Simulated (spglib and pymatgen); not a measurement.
Simulated powder pattern, Cu Kα, λ = 1.54184 Å (kinematic, ideal powder, no thermal factors, no anomalous dispersion; the 14 strongest lines at most, above 1 %, up to 2θ = 90°):

```json
[
 {"2θ (°)": "21.01", "I/Imax (%)": "9.2"},
 {"2θ (°)": "24.31", "I/Imax (%)": "100"},
 {"2θ (°)": "34.65", "I/Imax (%)": "79"},
 {"2θ (°)": "40.88", "I/Imax (%)": "5.1"},
 {"2θ (°)": "42.78", "I/Imax (%)": "29"},
 {"2θ (°)": "49.81", "I/Imax (%)": "14"},
 {"2θ (°)": "54.64", "I/Imax (%)": "2.1"},
 {"2θ (°)": "56.18", "I/Imax (%)": "38"},
 {"2θ (°)": "62.10", "I/Imax (%)": "28"},
 {"2θ (°)": "66.33", "I/Imax (%)": "1.6"},
 {"2θ (°)": "73.11", "I/Imax (%)": "8.8"},
 {"2θ (°)": "78.35", "I/Imax (%)": "18"},
 {"2θ (°)": "83.50", "I/Imax (%)": "13"},
 {"2θ (°)": "88.60", "I/Imax (%)": "11"}
]
```

Q: Pick the candidate that matches the pattern.
A) CsBr, Pm-3m (No. 221), a = b = c = 4.3256 Å, α = β = γ = 90.00°
B) TlBr, Pm-3m (No. 221), a = b = c = 3.9999 Å, α = β = γ = 90.00°
C) CsH, Fm-3m (No. 225), a = b = c = 6.3825 Å, α = β = γ = 90.00°
D) CsBr, Fm-3m (No. 225), a = b = c = 7.3221 Å, α = β = γ = 90.00°

A: D, CsBr, Fm-3m (No. 225), a = b = c = 7.3221 Å, α = β = γ = 90.00°

Other candidates: CsH, DFT-relaxed, Materials Project mp-1057286; TlBr, DFT-relaxed, Materials Project mp-22875; CsBr, DFT-relaxed, Materials Project mp-22906.

The structure is the DFT-relaxed one (GGA, GGA+U or r2SCAN) of Materials Project entry mp-571222. (spglib and pymatgen; tolerance 0.01 Å.)
